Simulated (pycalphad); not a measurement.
Source of the numbers: pycalphad with the COST 507 light-alloy database (1999); pressure 1 atm. No gas phase is included, though pure Ti would boil below 3850 K. These are 1990s assessments: newer ones move some temperatures and phases. Diffusion is slow at the low end, where real alloys seldom reach equilibrium.

Molar enthalpy of W-0.9Ti (at.%) in equilibrium (SER reference):

| T (K) | H (kJ/mol) | phases |
|---|---|---|
| 3850 | 177.58 | liquid |
| 3750 | 172.19 | liquid |
| 3650 | 117.45 | bcc + liquid |
| 3550 | 109.31 | bcc |
| 3450 | 104.33 | bcc |
| 3250 | 94.89 | bcc |
| 3050 | 86.09 | bcc |
| 2850 | 77.86 | bcc |
| 2650 | 70.11 | bcc |
| 2450 | 62.80 | bcc |
| 2250 | 55.86 | bcc |
| 2050 | 49.24 | bcc |
| 1850 | 42.89 | bcc |
| 1650 | 36.79 | bcc |
| 1450 | 30.89 | bcc |
| 1250 | 25.17 | bcc |
| 1050 | 19.60 | bcc |
| 850 | 14.18 | bcc |
| 650 | 8.89 | bcc |

Cooling from 3750 K to 3550 K, across the freezing range, releases 62.9 kJ/mol, or 344 J/g. The slope is 54 J/(mol K) in the liquid and 50 J/(mol K) just below the solidus, where it includes any heat of precipitation. Liquidus 3681 K, solidus 3643 K. Changes were sought between steps of 100 K, so a narrower field can be missed.
